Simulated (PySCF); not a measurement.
Gas-phase reaction: B(CH3)3 + 3 H2 = BH3 + 3 CH4

Energies from PySCF, thermal terms from the rigid-rotor harmonic-oscillator model, ideal gas at 1 bar. † marks an energy on the PBE0/def2-TZVP geometry and frequencies. MP2 and CCSD(T) freeze the core. All species are closed-shell singlets. MP2 isn't extrapolated to the basis-set limit. CCSD(T) isn't extrapolated to the basis-set limit.

CCSD(T)/def2-SVP† gives ΔH°(298 K) = -25 kJ.

**Question.** What do BLYP/def2-TZVP†, ωB97M-V/def2-TZVP†, MP2/def2-SVP† give?

**Answer.** BLYP/def2-TZVP†: -24 kJ; ωB97M-V/def2-TZVP†: -3 kJ; MP2/def2-SVP†: -14 kJ. For scale, ΔH°(298 K) is -25 kJ at this level, -3 kJ at ωB97M-V/def2-TZVP†, and runs from -90 to 33 kJ over the 18 levels computed.
